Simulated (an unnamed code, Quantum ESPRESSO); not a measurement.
A Quantum ESPRESSO input for a self-consistent single point of LuC2 (P1, 3 atoms in the cell) (DFT, PBEsol, plane waves, PSlibrary ultrasoft (PBE) pseudopotentials):

```fortran
&CONTROL
  calculation = 'scf'
  prefix = 'pwscf'
  outdir = './tmp'
  pseudo_dir = './'
  tprnfor = .true.
  tstress = .true.
/
&SYSTEM
  ibrav = 0
  nat = 3
  ntyp = 2
  ecutwfc = 50
  ecutrho = 400
  occupations = 'smearing'
  smearing = 'gauss'
  degauss = 0.019992
  input_dft = 'pbesol'
/
&ELECTRONS
  conv_thr = 1.0e-11
  mixing_beta = 0.4
/
ATOMIC_SPECIES
Lu   174.9668  Lu.pbe-spdn-rrkjus_psl.1.0.0.UPF
C     12.0110  C.pbe-n-rrkjus_psl.1.0.0.UPF
CELL_PARAMETERS {angstrom}
  -1.7424840000     2.2900200000     2.3828750000
   1.7424840000    -2.2900200000     2.3828750000
   1.7424840000     2.2900200000    -2.3828750000
ATOMIC_POSITIONS {crystal}
Lu   -0.0026970000   -0.0027700000   -0.0003120000
C     0.6432490000    0.5045300000    0.1482190000
C     0.3594480000    0.4982400000    0.8520930000
K_POINTS {automatic}
7 8 8  0 0 0
```

### Question
Translate this input to the unnamed code.

### Answer
One input that does it (others would too):

Input for the unnamed code:
```yaml
crystal:
  lattice:
    - [-1.742484, 2.290020, 2.382875]
    - [1.742484, -2.290020, 2.382875]
    - [1.742484, 2.290020, -2.382875]
  atoms:
    - { symbol: Lu, position: [-0.002697, -0.002770, -0.000312] }
    - { symbol: C, position: [0.643249, 0.504530, 0.148219] }
    - { symbol: C, position: [0.359448, 0.498240, 0.852093] }
kpoints:
  mp_grid:
    grid: [7, 8, 8]
hamiltonian:
  xc: pbesol
  pseudopotentials:
    paw: { folder: ./paw }
    kind: paw
scf:
  occupations:
    method: gaussian
    width: 0.272
output:
  forces: true
  eigenvalues: true
  stress: true
```

Basis settings and potentials, where a program has them, do not carry over. This input uses DFT, PBEsol, plane waves, PAW files made with PBE.

The starting cell comes from a database of computed structures (which also holds hypothetical and non-ambient phases and stackings), without a prior relaxation at this level. Its atoms were displaced at random from the sites of space group no. 71. For this run, on top of that: lattice scaled by 0.98.
